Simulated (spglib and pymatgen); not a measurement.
## CaLaGaO4 in Pnma

Space group Pnma (No. 62); a = 11.906 Å, b = 6.893 Å, c = 5.392 Å, α = 90.00°, β = 90.00°, γ = 90.00°

```tsv
atom	site	symmetry	x	y	z
Ca	4a	-1	0.0000	0.0000	0.0000
La	4c	.m.	0.2794	0.2500	0.0071
Ga	4c	.m.	0.0900	0.2500	0.5669
O	8d	1	0.1626	0.0408	0.7294
O	4c	.m.	0.0506	0.7500	0.2768
O	4c	.m.	0.0920	0.2500	0.2254
```

The cell is strained by -3 % along [100]; perpendicular directions and fractional coordinates are kept.

**Question.** What space group results, and how do the sites split?

**Answer.** Orthorhombic, point group mmm (order 8, from 8), Pearson symbol oP28. Sites in one of the equivalent settings:

Space group Pnma (No. 62); a = 11.548 Å, b = 6.893 Å, c = 5.392 Å, α = 90.00°, β = 90.00°, γ = 90.00°

```csv
atom,site,symmetry,x,y,z
Ca,4a,-1,0.0000,0.0000,0.0000
La,4c,.m.,0.2794,0.2500,0.0071
Ga,4c,.m.,0.0900,0.2500,0.5669
O,8d,1,0.1626,0.0408,0.7293
O,4c,.m.,0.0506,0.7500,0.2768
O,4c,.m.,0.0920,0.2500,0.2254
```

Coordinates from mp-559969 of the Materials Project (computed, not measured). Worked out with spglib and pymatgen to 0.01 Å.
